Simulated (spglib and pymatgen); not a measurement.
Space group P2₁/c (No. 14); a = 7.6569 Å, b = 12.6418 Å, c = 6.4674 Å, α = γ = 90.00°, β = 107.63°

```tsv
atom	site	symmetry	x	y	z
Cs	4e	1	0.7473	0.4164	0.2186
Ga	4e	1	0.1910	0.2713	0.1445
S	4e	1	0.0211	0.1755	0.3119
S	4e	1	0.4418	0.1731	0.1332
S	4e	1	0.3072	0.4149	0.3575
```

Task: List all atoms of the conventional cell.

Result: 20 atoms, in fractional coordinates:

```
atom       x       y       z
----  ------  ------  ------
Cs    0.2527  0.5836  0.7814
Cs    0.2527  0.9164  0.2814
Cs    0.7473  0.0836  0.7186
Cs    0.7473  0.4164  0.2186
Ga    0.1910  0.2287  0.6445
Ga    0.1910  0.2713  0.1445
Ga    0.8090  0.7287  0.8555
Ga    0.8090  0.7713  0.3555
S     0.0211  0.1755  0.3119
S     0.0211  0.3245  0.8119
S     0.9789  0.6755  0.1881
S     0.9789  0.8245  0.6881
S     0.4418  0.1731  0.1332
S     0.4418  0.3269  0.6332
S     0.5582  0.6731  0.3668
S     0.5582  0.8269  0.8668
S     0.3072  0.0851  0.8575
S     0.3072  0.4149  0.3575
S     0.6928  0.5851  0.6425
S     0.6928  0.9149  0.1425
```

The structure is the DFT-relaxed one (GGA, GGA+U or r2SCAN) of Materials Project entry mp-562726. Worked out with spglib and pymatgen to 0.01 Å.
